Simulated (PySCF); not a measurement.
Gas-phase reaction: SiOCl₂ ⇌ SiCl + ClO

Computed with PySCF (xtb for GFN2) and rigid-rotor harmonic-oscillator thermochemistry at 1 bar. † marks an energy on the PBE0/def2-TZVP geometry and frequencies; other levels use their own. Open shells (unrestricted): SiCl (multiplicity 2, electronic degeneracy 4), ClO (multiplicity 2, electronic degeneracy 4); the rest are closed-shell singlets. GFN2 has no spin-polarisation term. Spin-orbit splitting is ignored; it lowers the true energy and changes the entropy of SiCl, ClO. SiOCl₂: computed as isolated molecules; such fragments, hydroxides, amides, oligomers or adducts are transient or little studied in the gas. The harmonic model lacks anharmonicity and excited electronic states, which grow with temperature; levels with a mode under 35 cm⁻¹ are left out.

| level | ΔE electronic, kJ | ΔH°(298 K), kJ | ΔS°(298 K), J/K | ΔG°(1000 K), kJ |
|---|---|---|---|---|
| BLYP/def2-TZVP† | 648 | 641 | 164 | 479 |
| GFN2-xTB | 846 | 838 | 162 | 677 |
| PBE/def2-SVP | 667 | 660 | 162 | 499 |
| PBE/def2-TZVP† | 669 | 662 | 164 | 499 |
| PBE0/def2-QZVP† | 680 | 673 | 164 | 511 |
| PBE0/def2-SVP† | 673 | 666 | 164 | 503 |
| PBE0/def2-TZVP | 680 | 673 | 164 | 511 |
| r2SCAN/def2-TZVP† | 703 | 696 | 164 | 534 |
| LDA/def2-TZVP† | 734 | 726 | 164 | 564 |
| ωB97M-V/def2-TZVP† | 706 | 698 | 164 | 536 |
ΔH° is lowest at BLYP/def2-TZVP† and highest at GFN2-xTB. No reference value is set beside these.
